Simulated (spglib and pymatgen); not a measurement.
Hf3Ge2 in P4/mbm

```cif
data_Ge4Hf6
_chemical_formula_sum 'Hf6 Ge4'
_space_group_name_H-M_alt 'P4/mbm'
_space_group_IT_number 127
_space_group_name_Hall '-P 4 2ab'
_cell_length_a 7.10041
_cell_length_b 7.10041
_cell_length_c 3.70112
_cell_angle_alpha 90.000
_cell_angle_beta 90.000
_cell_angle_gamma 90.000
loop_
_atom_site_label
_atom_site_type_symbol
_atom_site_symmetry_multiplicity
_atom_site_Wyckoff_symbol
_atom_site_fract_x
_atom_site_fract_y
_atom_site_fract_z
_atom_site_occupancy
Hf1 Hf 2 a 0.00000 0.00000 0.00000 1
Hf2 Hf 4 h 0.32996 0.17004 0.50000 1
Ge1 Ge 4 g 0.13054 0.36946 0.00000 1
```

Do the factor-group analysis of the Γ-point phonons.

Point group 4/mmm, 10 atoms in the primitive cell, 30 modes. Γ = 2A1g + 2A2g + 2B1g + 2B2g + 2Eg + A1u + 3A2u + 2B1u + 6Eu. Acoustic: A2u + Eu. IR active: 2A2u + 5Eu. Raman active: 2A1g + 2B1g + 2B2g + 2Eg. Silent: 2A2g + A1u + 2B1u. (Labels as in phonopy's character tables, standard setting.)

Structure: Materials Project mp-976273, relaxed with DFT. Worked out with spglib and pymatgen to 0.01 Å.
